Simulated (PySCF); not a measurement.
Gas-phase reaction: TiCl₄.H₂O = TiCl₃OH + HCl

Energies from PySCF, thermal terms from the rigid-rotor harmonic-oscillator model, ideal gas at 1 bar. † marks an energy on the PBE0/def2-TZVP geometry and frequencies; other levels use their own. 6-31G* has spherical d functions here. All species are closed-shell singlets. Adducts (TiCl₄.H₂O) have no counterpoise correction, and HF, PBE, BLYP, B3LYP and PBE0 lack dispersion. TiCl₄.H₂O, TiCl₃OH: computed as isolated molecules; such fragments, hydroxides, amides, oligomers or adducts are transient or little studied in the gas. Warning, point group unlike the PBE0 one: TiCl₃OH (HF/6-31G*).

HF/6-31G* gives ΔH°(298 K) = 11 kJ.

### Question
What do PBE0/def2-TZVP, r2SCAN/def2-TZVP†, LDA/def2-TZVP† give?

### Answer
PBE0/def2-TZVP: 33 kJ; r2SCAN/def2-TZVP†: 42 kJ; LDA/def2-TZVP†: 64 kJ. For scale, ΔH°(298 K) is 11 kJ at this level, 38 kJ at ωB97M-V/def2-TZVP†, and runs from 5 to 99 kJ over the 19 levels computed († marks an energy on the PBE0/def2-TZVP geometry).
